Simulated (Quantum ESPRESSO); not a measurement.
A self-consistent single point of BN (P3m1, 4 atoms in the cell) with Quantum ESPRESSO.

Level of theory: PBE, PseudoDojo standard norm-conserving (PBE) pseudopotentials (plane waves; Quantum ESPRESSO).

```
BN
1.0
    2.49148     0.00000     0.00000
   -1.24574     2.15768     0.00000
    0.00000     0.00000     6.62670
B N
2 2
Direct
  0.33333   0.66667   0.25755
  0.66667   0.33333   0.75000
  0.66667   0.33333   0.25000
  0.33333   0.66667   0.75000
```

Reference input (self-consistent single point, DFT, PBE, plane waves, PseudoDojo standard norm-conserving (PBE) pseudopotentials): ecutwfc = 85 Ry; occupations = smearing; smearing = fd; degauss = 0.000734986 Ry; potentials = {B: B.upf, N: N.upf}; K_POINTS = automatic 9 9 3 0 0 0; conv_thr = 1e-10 Ry; mixing_beta = 0.4. This run's input differs from it in these lines:

```diff
@@ -31,3 +31,3 @@
 K_POINTS {automatic}
-9 9 3  0 0 0
+12 12 4  0 0 0
```

Output, abridged:

```
     Self-consistent Calculation

     iteration #  1     ecut=    85.00 Ry     beta= 0.40

     total energy              =     -53.52972071 Ry
     estimated scf accuracy    <       0.75313682 Ry

     iteration #  2     ecut=    85.00 Ry     beta= 0.40

     total energy              =     -53.62448600 Ry
     estimated scf accuracy    <       0.05595685 Ry

     iteration #  3     ecut=    85.00 Ry     beta= 0.40

     total energy              =     -53.62566181 Ry
     estimated scf accuracy    <       0.01513434 Ry

   [... 6 blocks of this kind left out ...]

     iteration # 10     ecut=    85.00 Ry     beta= 0.40

     total energy              =     -53.62760987 Ry
     estimated scf accuracy    <          1.2E-09 Ry

     iteration # 11     ecut=    85.00 Ry     beta= 0.40
     End of self-consistent calculation

     the Fermi energy is     6.7194 ev

!    total energy              =     -53.62760987 Ry
     estimated scf accuracy    <          6.2E-11 Ry
     smearing contrib. (-TS)   =       0.00000000 Ry
     internal energy E=F+TS    =     -53.62760987 Ry

     convergence has been achieved in  11 iterations

     Forces acting on atoms (cartesian axes, Ry/au):

     atom    1 type  1   force =     0.00000000    0.00000000   -0.02638420
     atom    2 type  1   force =     0.00000000   -0.00000000    0.00196198
     atom    3 type  2   force =     0.00000000    0.00000000    0.02590652
     atom    4 type  2   force =     0.00000000   -0.00000000   -0.00148429

     Total force =     0.037058     Total SCF correction =     0.000000

          total   stress  (Ry/bohr**3)                   (kbar)     P=       67.25
   0.00058813  -0.00000000   0.00000000           86.52       -0.00        0.00
  -0.00000000   0.00058813   0.00000000           -0.00       86.52        0.00
   0.00000000   0.00000000   0.00019512            0.00        0.00       28.70

   JOB DONE.
```

The run converged in 11 iterations. Against the reference run the free energy stays essentially unchanged (within 1 meV/atom), the pressure stays at 6.72 GPa, the largest force stays at 0.678 eV/Å and the gap on the mesh goes from 4.458 to 4.318 eV.

The starting cell has typed, rounded lattice constants, without a prior relaxation at this level. Its lattice was rescaled by up to half a per cent. One atom was moved a little off its site on purpose. With a pressure of about 7 GPa the cell is away from its equilibrium volume at this level.

Cost on one core of a shared machine: roughly 50 s.
